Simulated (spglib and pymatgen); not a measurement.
## Dy₂Co₃Si₅: one structure

This cell was written in a non-standard basis with a shifted origin.

```cif
data_Co6Dy4Si10
_chemical_formula_sum 'Co6 Dy4 Si10'
_space_group_name_H-M_alt 'P 1'
_space_group_IT_number 1
_cell_length_a 9.37403
_cell_length_b 7.91298
_cell_length_c 7.79254
_cell_angle_alpha 139.222
_cell_angle_beta 53.947
_cell_angle_gamma 127.234
loop_
_space_group_symop_operation_xyz
  'x, y, z'
loop_
_atom_site_label
_atom_site_type_symbol
_atom_site_fract_x
_atom_site_fract_y
_atom_site_fract_z
_atom_site_occupancy
Co1 Co 0.88227 0.06064 0.51480 1
Co2 Co 0.42502 0.48023 0.65093 1
Co3 Co 0.62298 0.92451 0.09521 1
Co4 Co 0.14928 0.70449 0.42667 1
Co5 Co 0.34724 0.14877 0.87095 1
Co6 Co 0.88999 0.56836 0.00708 1
Dy1 Dy 0.48448 0.67690 0.39438 1
Dy2 Dy 0.01674 0.18106 0.89854 1
Dy3 Dy 0.75552 0.44794 0.62334 1
Dy4 Dy 0.28778 0.95210 0.12750 1
Si1 Si 0.65570 0.33407 0.24137 1
Si2 Si 0.37454 0.55291 0.02253 1
Si3 Si 0.10128 0.77965 0.79579 1
Si4 Si 0.39772 0.07609 0.49935 1
Si5 Si 0.82396 0.91621 0.16359 1
Si6 Si 0.62490 0.21715 0.86265 1
Si7 Si 0.67098 0.84935 0.72609 1
Si8 Si 0.14736 0.41185 0.65923 1
Si9 Si 0.11656 0.29493 0.28051 1
Si10 Si 0.94830 0.71279 0.35829 1
```

Problem. Reduce this cell to its standard setting and name the space group.

Solution. Monoclinic, point group 2/m, Pearson symbol mS40; the primitive cell holds 20 atoms. Sites, in one of the equivalent choices of origin:

Space group C2/c (No. 15); a = 10.679 Å, b = 11.351 Å, c = 5.473 Å, α = 90.00°, β = 118.69°, γ = 90.00°

| atom | site | symmetry | x | y | z |
|---|---|---|---|---|---|
| Dy | 8f | 1 | 0.2661 | 0.1355 | 0.2641 |
| Co | 8f | 1 | 0.0990 | 0.3621 | 0.1268 |
| Co | 4e | 2 | 0.0000 | 0.0039 | 0.2500 |
| Si | 4e | 2 | 0.0000 | 0.2304 | 0.7500 |
| Si | 4e | 2 | 0.0000 | 0.5116 | 0.2500 |
| Si | 4e | 2 | 0.0000 | 0.2151 | 0.2500 |
| Si | 8f | 1 | 0.1617 | 0.0995 | 0.6639 |

Structure: Materials Project mp-15898, relaxed with DFT. Analysis: spglib and pymatgen, 0.01 Å.
